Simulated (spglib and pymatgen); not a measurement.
This cell was written in a non-standard basis with a shifted origin.

```
CELL_PARAMETERS angstrom
      4.11710     0.00000     0.00000
      2.05855     2.05855     4.96479
     -2.05855    -2.05855     4.96479
ATOMIC_POSITIONS crystal
  Ho 0.36566 0.96133 0.92955
  Pd 0.86566 0.71133 0.67955
  Pd 0.86566 0.21133 0.17955
  Si 0.36566 0.34533 0.31355
  Si 0.36566 0.57733 0.54555
```

Problem. What is the symmetry of this crystal? Give space group, standard cell and sites.

Solution. Tetragonal, point group 4/mmm, Pearson symbol tI10; the primitive cell holds 5 atoms. Sites, in one of the equivalent choices of origin:

Space group I4/mmm (No. 139); a = b = 4.1171 Å, c = 9.9296 Å, α = β = γ = 90.00°

| atom | site | symmetry | x | y | z |
|---|---|---|---|---|---|
| Ho | 2a | 4/mmm | 0.0000 | 0.0000 | 0.0000 |
| Si | 4e | 4mm | 0.0000 | 0.0000 | 0.3840 |
| Pd | 4d | -4m2 | 0.0000 | 0.5000 | 0.2500 |

Coordinates from mp-4148 of the Materials Project (computed, not measured). Worked out with spglib and pymatgen to 0.01 Å.
